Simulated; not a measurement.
The program is run on Y2Fe2Si2C (C2/m, 7 atoms in the cell), and the run fails. The aim is a self-consistent single point with DFT, PBEsol, plane waves, default PAW files made with PBE.

Cell that was meant: a = 5.6294 Å, b = 5.6294 Å, c = 6.7338 Å, α = 126.54°, β = 126.54°, γ = 40.77°.

Part of the input:

Input for a build of the program from before 0.2:
```yaml
    - { symbol: Si, position: [0.16195000, 0.16195000, 0.71731000] }
    - { symbol: C, position: [0.00000000, 0.00000000, 0.00000000] }
basis:
  ecutwfc: 30
kpoints:
  mp_grid:
    grid: [8, 8, 5]
```

Log, with long lists cut:

```
Error: inconsistent input (basis.ecutwfc, kpoints, scf.occupations.method): the automatic band count, capped at the 33 plane waves of the smallest per-k basis (k-point 84, counted from 0 among those solved), leaves no empty band above the 33 bands per channel that the deck's 66 electrons occupy, and the occupations search for the Fermi level (a smearing at a finite width, or tetrahedra): a level found among occupied bands alone can fill a metal as an insulator; raise basis.ecutwfc until the smallest per-k basis, which caps the automatic band count, holds at least 34 plane waves (see scf.n_bands in the input reference)
```

Question: From the messages shown, name the fault and mend the input.

Answer: The fault is this: a cutoff meant in Ry typed as a bare number, read as eV; here the program stops on it instead of giving results. To fix it, convert the value to the unit that the key expects. The program stopped before any SCF iteration.

The sound input it was made from differs as follows (other fixes are possible):
```diff
-  ecutwfc: 30
+  ecutwfc: 420.0
```

With that input, the run converged in 7 iterations: free energy E − TS (on the zero of these files) -17983.0528 eV; Fermi level (on the code's own zero) 12.91 eV; pressure -4.21 GPa; largest force (vector length) 0.220 eV/Å (DFT, PBEsol, plane waves, default PAW files made with PBE).

On the sound input: the starting cell comes from a database of computed structures (which also holds hypothetical and non-ambient phases and stackings), without a prior relaxation at this level. Spin polarisation is off. With a pressure of about -4 GPa the cell is away from its equilibrium volume at this level. The program's pressure includes its estimate of the finite-basis (Pulay) stress.
